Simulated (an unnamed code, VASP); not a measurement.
# Cross-check of Ca2AsF between VASP and the unnamed code

Aim: how closely do two programs agree when they are given the same cell, functional and k mesh? The cell is invented: As first built, before any earlier steps moved the atoms (in the runner's words): it takes the Ca2NF structure with some of its atoms replaced by other elements, volume scaled by an estimate. It may not be a known or stable phase. The cell is taken from a series of VASP runs on this material, whose earlier steps may have relaxed, scaled or displaced it; both programs get it as it stands.

Main program and level: unnamed code; plane waves, with VASP 6.6.1 beside it; zone-centre phonons at revPBE.

### Step 1. Starting point

It takes space group R-3m (No. 166, trigonal). Conventional cell: a = 4.223 Å, b = 4.223 Å, c = 18.517 Å, α = 90.00°, β = 90.00°, γ = 120.00°. Nearest to As lie 6 Ca at 2.87 Å. Nearest to Ca lie 3 As at 2.87 Å and 3 F at 2.90 Å. Nearest to F lie 6 Ca at 2.90 Å. As first built, before any earlier steps moved the atoms (in the runner's words): sites of the Ca2NF structure (space group 166) filled with other elements, volume scaled by an estimate. Farther neighbours and most contacts between anions are not listed.

Structure file:

```cif
data_structure
_symmetry_space_group_name_H-M 'R-3m:H'
_symmetry_Int_Tables_number 166
_cell_length_a 4.2227
_cell_length_b 4.2227
_cell_length_c 18.5166
_cell_angle_alpha 90.000
_cell_angle_beta 90.000
_cell_angle_gamma 120.000
_cell_volume 285.94
loop_
_atom_site_label
_atom_site_type_symbol
_atom_site_symmetry_multiplicity
_atom_site_Wyckoff_symbol
_atom_site_fract_x
_atom_site_fract_y
_atom_site_fract_z
_atom_site_occupancy
As1 As 3 a 0.00000 0.00000 0.00000 1
Ca1 Ca 6 c 0.00000 0.00000 0.25106 1
F1 F 3 b 0.33333 0.66667 0.16667 1
```

### Step 2. The unnamed code: zone-centre phonons, revPBE

The unnamed code runs on its default PAW (the set named soft_2) files.

Second derivatives magnify differences that forces hide, and they need a tight electronic threshold.

File input.yaml:

```yaml
crystal:
  lattice:
    - [2.111344234, 1.2189849389, 6.1721939829]
    - [-2.111344234, 1.2189849389, 6.1721939829]
    - [0.0, -2.4379698778, 6.1721939829]
  atoms:
    - { symbol: As, position: [0.0, 0.0, 0.0] }
    - { symbol: Ca, position: [0.251059824, 0.251059824, 0.251059824] }
    - { symbol: Ca, position: [0.748940176, 0.748940176, 0.748940176] }
    - { symbol: F, position: [0.5, 0.5, 0.5] }
hamiltonian:
  xc: revpbe
  pseudopotentials: { kind: paw }
kpoints:
  mp_grid: { grid: [6, 6, 6] }
scf:
  occupations: { method: fixed }
phonons:
  method: dfpt
  qpoints: [[0, 0, 0]]
```

Command:

```sh
$ dft run input.yaml --threads 4 --pin off --max-ram 9216MiB --backend cpu --events-out ev --progress --plain --runs-dir out
```

Numbers of over 12 decimals in the logs are rounded to 6 here.

Output:

```text
Engine: dft, aarch64-unknown-linux-gnu
Pseudopotentials: kind: paw
Pseudopotential: As, paw, valence charge 15, recommended cutoff 420 eV (normal), As.paw
Pseudopotential: Ca, paw, valence charge 10, recommended cutoff 420 eV (normal), Ca.paw
Pseudopotential: F, paw, valence charge 7, recommended cutoff 420 eV (normal), F.paw
Functional definition: revPBE
  parameter kappa = 1.245
  parameter beta = 0.066725
  exchange = pbe_x(kappa = kappa, mu = beta*pi^2/3)
  correlation = pbe_c(beta = beta)
Crystal: 4 atoms, lattice volume = 95.312 Å³
Basis set: ecut = 420 eV, 1803 PW (Γ), exchange–correlation on 90×90×90 points (8 copies of the dense FFT grid, shifted against one another)
Bands: 26, of which v1, the nominal top of the filled ones, is band 21 counted from 1 (20 counted from 0)
Symmetry: 12 space group operations
k-points: 68 of 216 (irreducible under 2 space group operations, time reversal used)
Non-local potential: As, projectors of the file, l = 0: 2, l = 1: 2, l = 2: 3, l = 3: 1
Non-local potential: Ca, projectors of the file, l = 0: 3, l = 1: 2, l = 2: 2
Non-local potential: F, projectors of the file, l = 0: 2, l = 1: 2, l = 2: 1
PAW form: soft (Blöchl's): semilocal exchange-correlation on the pseudo side does not see the compensation charge
PAW frozen core: As, regenerated for the run's functional, and the local potential with it (the file was generated under x = pbe(κ = 0.804, μ = 0.219515), c = pbe(β = 0.066725))
PAW frozen core: Ca, regenerated for the run's functional, and the local potential with it (the file was generated under x = pbe(κ = 0.804, μ = 0.219515), c = pbe(β = 0.066725))
PAW frozen core: F, regenerated for the run's functional, and the local potential with it (the file was generated under x = pbe(κ = 0.804, μ = 0.219515), c = pbe(β = 0.066725))
PAW one-centre angular grid: As, 590 points (default); XC on 64 Gauss nodes
PAW one-centre angular grid: Ca, 110 points (default); XC on 64 Gauss nodes
PAW one-centre angular grid: F, 110 points (default); XC on 64 Gauss nodes
Initial density: superposition of atomic densities (neutral atoms: chi_scale 0, normalization atom), corrected by the library's trained network
Initial wavefunctions: pseudopotential atomic-orbital guess
Functional: x = revpbe(κ = 1.245, μ = 0.219515), c = pbe(β = 0.066725)
SCF iter   1: F=—  HF=-9315.176005 eV  |F-HF|=—  |Δ(HF+E_count)|=         —  Δρ=3.41e-3  dr2=1.14e-2  ethr=1.77e-3  ⟨swp⟩=4.5  Hψ=6780  notcnv=0  defer=187
preconditioner: auto → Resta (q_TF=auto, 2.380 Å⁻¹)  ε∞=4.9  [insulator: Δε(μ)=0.955 eV  Ē_g=7.204 eV  n_scr=22 (ndim 8)  ℏωp=14.2 eV  f_vac=0.034  ε∞_Penn≈4.9]
SCF iter   2: F=—  HF=-9315.175378 eV  |F-HF|=—  |Δ(HF+E_count)|=   6.27e-4  Δρ=1.91e-3  dr2=2.63e-3  ethr=2.72e-5  ⟨swp⟩=2.3  Hψ=3424  notcnv=0  defer=203
SCF iter   3: F=—  HF=-9315.175431 eV  |F-HF|=—  |Δ(HF+E_count)|=   5.25e-5  Δρ=8.79e-4  dr2=1.16e-3  ethr=6.27e-6  ⟨swp⟩=2.0  Hψ=2294  notcnv=0  defer=202
SCF iter   4: F=—  HF=-9315.175588 eV  |F-HF|=—  |Δ(HF+E_count)|=   1.57e-4  Δρ=3.66e-4  dr2=2.20e-4  ethr=2.77e-6  ⟨swp⟩=2.0  Hψ=2050  notcnv=0  defer=202
SCF iter   5: F=—  HF=-9315.175620 eV  |F-HF|=—  |Δ(HF+E_count)|=   3.22e-5  Δρ=8.82e-5  dr2=1.37e-5  ethr=5.24e-7  ⟨swp⟩=2.9  Hψ=3067  notcnv=0  defer=195
SCF iter   6: F=—  HF=-9315.175621 eV  |F-HF|=—  |Δ(HF+E_count)|=   7.62e-7  Δρ=2.63e-5  dr2=1.25e-6  ethr=3.26e-8  ⟨swp⟩=2.0  Hψ=2992  notcnv=0  defer=128
SCF iter   7: F=—  HF=-9315.175655 eV  |F-HF|=—  |Δ(HF+E_count)|=   3.43e-5  Δρ=1.01e-5  dr2=2.01e-7  ethr=2.98e-9  ⟨swp⟩=2.0  Hψ=3015  notcnv=0  defer=96
SCF iter   8: F=—  HF=-9315.175655 eV  |F-HF|=—  |Δ(HF+E_count)|=   1.99e-7  Δρ=2.66e-6  dr2=9.86e-9  ethr=4.78e-10  ⟨swp⟩=2.1  Hψ=2605  notcnv=0  defer=97
SCF iter   9: F=—  HF=-9315.175655 eV  |F-HF|=—  |Δ(HF+E_count)|=   1.21e-8  Δρ=7.79e-7  dr2=6.28e-10  ethr=2.35e-11  ⟨swp⟩=2.0  Hψ=2584  notcnv=0  defer=97
SCF iter  10: F=—  HF=-9315.175655 eV  |F-HF|=—  |Δ(HF+E_count)|=  9.42e-10  Δρ=2.01e-7  dr2=3.13e-11  ethr=1.49e-12  ⟨swp⟩=2.0  Hψ=2992  notcnv=0  defer=97
SCF iter  11: F=-9315.175655 eV  HF=-9315.175655 eV  |F-HF|=3.64e-12  |Δ(HF+E_count)|=  2.91e-11  Δρ=9.89e-8  dr2=6.24e-12  ethr=1.00e-12  ⟨swp⟩=14.3  Hψ=12015  notcnv=0
SCF 1 converged in 11 iterations: F = -9315.175655 eV  dr2 = 6.24e-12
  greatest PAW one-centre occupation: 0.999 electrons in one spin orbital (limit 2), on the As atom at site 0 (counted from 0), in its partial waves of l = 2
DFPT response loops at Γ: preconditioner auto → Resta (q_TF=auto, 2.380 Å⁻¹)  ε∞=8.0 (no band partly filled); β = 1.00, the filter's whole step (`scf.mixing.beta` (0.50) is not read by the response loops at its default; to damp them type it under 1.00, their step now; it binds the ground state too); Broyden in place of MSR1
SCF converged after 11 iterations
Free energy (F): -9315.175655 eV
Harris-Foulkes:  -9315.175655 eV  (|F-HF|=3.64e-12)
Internal energy: -9315.175655 eV  (E = F + TS)
E sigma→0 (E₀):  -9315.175655 eV
Fermi energy:    6.764987 eV
--- Per-component energies (eV) ---
  E_band       = -574.659261
  E_kinetic    = 866.926147
  E_local      = -4106.147360  (includes V_loc(G=0)·N_el)
  E_nonlocal   = -473.836979
  E_hartree    = 1812.513861
  E_xc         = -436.855292
  E_vxc        = -526.775784  (∫ρ·V_xc dr)
  E_paw        = -3762.132138  (= ΣΔE_a)
  E_vpaw       = 40.144938  (= ΣTr[D̂ρ^β])
  E_aug_tail   = 0.002040  (compensation charges beyond the density's cutoff)
  E_ewald      = -3215.386144
  E_core_change = -0.259790  (= ΣΔE_core)
  E_smearing   = -0.000000  (= −TS)
  E_closure    = 0.000000  (closes the sum)
  Σ components = -9315.175655   (vs F -9315.175655, Δ=0.00e0)
--- Band table (eV; the first three rows and the last of 68) ---
  k-point 0: bands = [... 17 lower, 1.8747, 5.3371, 6.7650, 6.7650, 7.6982, 9.7511, 9.7511, 10.3583, ... 1 higher]
  k-point 1: bands = [... 17 lower, 1.8651, 5.3903, 5.9637, 6.6562, 8.1853, 9.5603, 10.0928, 10.5978, ... 1 higher]
  k-point 2: bands = [... 17 lower, 1.9569, 5.0010, 5.5962, 6.4755, 8.7972, 9.2195, 10.3680, 10.8221, ... 1 higher]
  k-point 67: bands = [... 17 lower, 2.0193, 4.5407, 6.7090, 6.7090, 9.0722, 9.6337, 10.2943, 10.2943, ... 1 higher]
--- Phonons (Γ-DFPT): 6 representative perturbations + reference, on 68 of 216 k-points (Σ response iterations 23) ---
  k mesh reduced under 2 symmetry operations, with k and −k counted as one. Each operation leaves every solved perturbation unchanged. A smaller set is not used because it would not reduce the number of displacements times k-points to solve
  ASR residual: 1.211e-4 → 0.000e0 eV/Å²; symmetrization residual: 9.684e-6 eV/Å²
  ASR residual per site (eV/Å²): 2.54e-5 2.32e-5 2.32e-5 1.21e-4
  Γ frequencies (cm⁻¹): -107.42 -107.42 0.00 0.00 0.00 114.16 144.07 144.07 192.04 192.04 205.34 231.48
  non-analytic LO–TO correction: not included (Born effective charges unavailable; polar crystals: no LO–TO splitting at Γ)
--- Phonons (arbitrary-q DFPT): 1 explicit q-point ---
  q = [0, 0, 0] (of the zone-centre solve; hermiticity 1.63e-6, symmetrization 7.94e-7): -107.42 -107.42 -0.00 0.00 0.00 114.16 144.07 144.07 192.04 192.04 205.34 231.48
  sum rule: each row above includes the acoustic sum rule's correction from the zone centre's row sums; it moved no ω² by more than (1.32 cm⁻¹)²
```

Elapsed: 38 s, on 4 threads of Arm Neoverse V2, shared host; peak memory 0.96 GiB; 2.4 min of CPU time.

(Part 1 of 3 ends here.)

[Lines on the potential files, build, host, timing and source positions are cut from VASP's logs without a mark.]

[Logs are printed without paths, hosts, clocks, repeated set-up lines and the standing remarks that a program may print on its own settings, such as how far it seeks lower states.]

[Hosts, paths, dates, database ids (printed as entryN), source tags and the programs' standing remarks are cut or masked in the printed files.]
